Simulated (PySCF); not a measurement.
Gas-phase reaction: 4 InF + C2Cl4 = 4 InCl + C + CF4

Energies from PySCF (xtb for GFN2), thermal terms from the rigid-rotor harmonic-oscillator model, ideal gas at 1 bar. † marks an energy on the PBE0/def2-TZVP geometry and frequencies; other levels use their own. MP2 and CCSD(T) freeze the core. Open shells (unrestricted): C (multiplicity 3, electronic degeneracy 9); the rest are closed-shell singlets. GFN2 has no spin-polarisation term. Spin-orbit splitting is ignored; it lowers the true energy and changes the entropy of C. In: scalar-relativistic def2 core potential, no spin-orbit coupling. MP2 isn't extrapolated to the basis-set limit; its ΔH°(298 K) is 293.7 kJ in def2-SVP and 363.5 kJ in def2-TZVPP. CCSD(T) isn't extrapolated to the basis-set limit; its ΔH°(298 K) is 241.3 kJ in def2-SVP and 304.4 kJ in def2-TZVPP. The harmonic model lacks anharmonicity and excited electronic states, which grow with temperature; levels with a mode under 35 cm⁻¹ are left out. Soft modes under 120 cm⁻¹ make the harmonic entropy rough for C2Cl4.

| level | ΔE electronic, kJ | ΔH°(298 K), kJ | ΔS°(298 K), J/K | ΔG°(800 K), kJ |
|---|---|---|---|---|
| CCSD(T)/def2-SVP† | 241 | 241 | 127 | 141 |
| GFN2-xTB | 904 | 906 | 113 | 818 |
| M06-2X/def2-TZVP† | 313 | 314 | 127 | 213 |
| MP2/def2-SVP† | 293 | 294 | 127 | 193 |
| MP2/def2-TZVPP† | 363 | 364 | 127 | 263 |
| PBE0/def2-QZVP† | 345 | 345 | 127 | 245 |
| PBE0/def2-SVP† | 232 | 232 | 127 | 132 |
| PBE0/def2-TZVP | 331 | 331 | 127 | 231 |
| r2SCAN/def2-TZVP† | 337 | 338 | 127 | 237 |
| LDA/def2-TZVP† | 475 | 475 | 127 | 375 |
| ωB97M-V/def2-TZVP† | 331 | 332 | 127 | 231 |
ΔH° is lowest at PBE0/def2-SVP† and highest at GFN2-xTB. No reference value is set beside these.
